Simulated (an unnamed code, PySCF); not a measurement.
Ways to break one bond of O=CC=O:

A. O=CC=O -> 2 [CH]=O
B. O=CC=O → O=[C]C=O + H atom

Quantity: bond dissociation energy (enthalpy at 298 K, with B3LYP-D3(BJ) rigid-rotor harmonic-oscillator terms from PySCF), kcal/mol. Each molecule is optimised on its own at B3LYP-D3(BJ)/def2-TZVP (unnamed code), one conformer each, not searched for the lowest. Unstable Hartree-Fock reference: O=CC=O. Correlated levels leave the core frozen unless marked. Open shells are spin-unrestricted. Spin-orbit coupling is left out. Non-relativistic. CBS(X,Y): correlation extrapolated as X^-3; Hartree-Fock from the larger set. [CCSD(T)-MP2]/basis is that difference in the basis named.

Q: Rank them by bond dissociation energy at RI-MP2/CBS(aug-cc-pVTZ,aug-cc-pVQZ)+[CCSD(T)-MP2]/aug-cc-pVTZ (unnamed code), lowest first.

A: A (71.3 kcal/mol), B (89.1 kcal/mol)
